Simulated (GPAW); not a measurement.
GPAW 25.7.0, DFT, PBE, plane waves, PAW datasets of gpaw-data 1.0.1: Si4P4Os (from the phase in space group 1, mp-1206699) (Si4P4Os), 9 atoms. Basis and mesh were picked for this test and aren't claimed converged.

```json
{
 "cell": "4.96, 5.63, 6.19 Å; 85.6, 68.3, 70.9°",
 "task": "scf",
 "mode.name": "pw",
 "mode.ecut": "350 eV",
 "xc": "PBE",
 "k mesh": "4×4×4",
 "kpts.gamma": "true",
 "occupations.name": "fermi-dirac",
 "occupations.width": "0.02 eV",
 "convergence.density (electrons an electron)": "1e-05",
 "maxiter": "150",
 "parallel.kpt": "2",
 "parallel.band": "1",
 "parallel.domain": "1",
 "parallel.sl_auto": "false",
 "parallel.augment_grids": "true",
 "mixer.backend": "pulay (default)",
 "mixer.method": "separate (default)",
 "mixer.beta": "0.05 (default)",
 "mixer.nmaxold": "5 (default)",
 "mixer.weight": "50 (default)",
 "convergence.eigenstates (eV² an electron)": "4e-08 (default)",
 "convergence.energy (eV an electron)": "0.0005 (default)",
 "k-points after symmetry": "36",
 "bands": "34",
 "electrons": "50",
 "plane_waves": "2276",
 "coarse_grid": "24*25*27",
 "symmetry_operations": "1"
}
```

Settings of this run: eigensolver.name = rmm-diis, eigensolver.niter = 1; 2 ranks.

| iteration | energy (eV) | log10 change of eigenstates | log10 change of density |
|---|---|---|---|
| 2 | -49.792235 | +0.68 | -1.08 |
| 3 | -50.711949 | +0.61 | -1.10 |
| 4 | -51.838344 | +0.56 | -1.18 |
| 5 | -52.800937 | +0.46 | -1.32 |
| 6 | -53.298862 | +0.38 | -1.59 |
| 7 | -54.042934 | +0.30 | -1.73 |
| 8 | -54.457692 | +0.30 | -1.52 |
| 9 | -54.816746 | +0.26 | -1.86 |
| 10 | -55.200317 | +0.25 | -1.86 |
| 11 | -55.482778 | +0.25 | -1.77 |
| 12 | -56.090275 | +0.35 | -1.85 |
| 13 | -55.775100 | +0.31 | -1.44 |
| 14 | -55.867711 | +0.37 | -2.55 |
| 15 | -55.948581 | +0.45 | -2.50 |
| … | … | … | … |
| 76 | 16.391131 | +2.33 | -2.06 |
| 77 | 16.662775 | +2.33 | -2.08 |
| 78 | 16.899626 | +2.33 | -2.07 |
| 79 | 17.129860 | +2.33 | -2.04 |
| 80 | 17.343298 | +2.33 | -2.10 |
| 81 | 17.563824 | +2.33 | -2.05 |
| 82 | 17.748712 | +2.33 | -2.27 |
| 83 | 17.950875 | +2.33 | -2.25 |
| … | … | … | … |
| 143 | 24.472601 | +2.29 | -2.37 |
| 144 | 24.514872 | +2.29 | -2.34 |
| 145 | 24.561293 | +2.28 | -2.33 |
| 146 | 24.621678 | +2.28 | -2.28 |
| 147 | 24.659155 | +2.28 | -2.33 |
| 148 | 24.702681 | +2.28 | -2.33 |
| 149 | 24.737943 | +2.28 | -2.29 |
| 150 | 24.757649 | +2.28 | -2.30 |

It was not converged within maxiter = 150.

Q: What should be changed so that self-consistency is reached?

A: Several could match; the one computed here: eigensolver.name = dav (31 SCF iterations), all else kept. The other changes of this size gave: eigensolver.niter = 3 (default) (45). Counts are of single runs.
